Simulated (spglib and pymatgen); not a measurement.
Film: MgSe2, Pa-3 (No. 205), a = b = c = 6.4600 Å, α = β = γ = 90.00°.

Substrate: CaF2, Fm-3m (No. 225), a = b = c = 5.5160 Å, α = β = γ = 90.00°; face (111).

Question: How well do low-index faces of MgSe2 match CaF2 (111)? Give a small common cell within about 3 % in length and 1 % in angle.

Answer: This is not unique; one that fits is lattice matching after Zur and McGill, cells up to 250 Å², about 3 % in length and 1 % in angle, strain as put on the film; geometry alone, chemistry at the interface ignored.

```
film face  film meshes  substrate meshes  area (Å²)  side 1 (Å)  side 2 (Å)  angle (°)  strain 1 (%)  strain 2 (%)
---------  -----------  ----------------  ---------  ----------  ----------  ---------  ------------  ------------
(001)             none                 –          –           –           –          –             –             –
(110)             none                 –          –           –           –          –             –             –
(111)                3                16      210.8       15.60       15.60       60.0          -1.4          -1.4
(211)             none                 –          –           –           –          –             –             –
```

CaF2: The structure is the DFT-relaxed one (GGA, GGA+U or r2SCAN) of Materials Project entry mp-2741.

The structure is the DFT-relaxed one (GGA, GGA+U or r2SCAN) of Materials Project entry mp-1103590. Analysis: spglib and pymatgen, 0.01 Å.
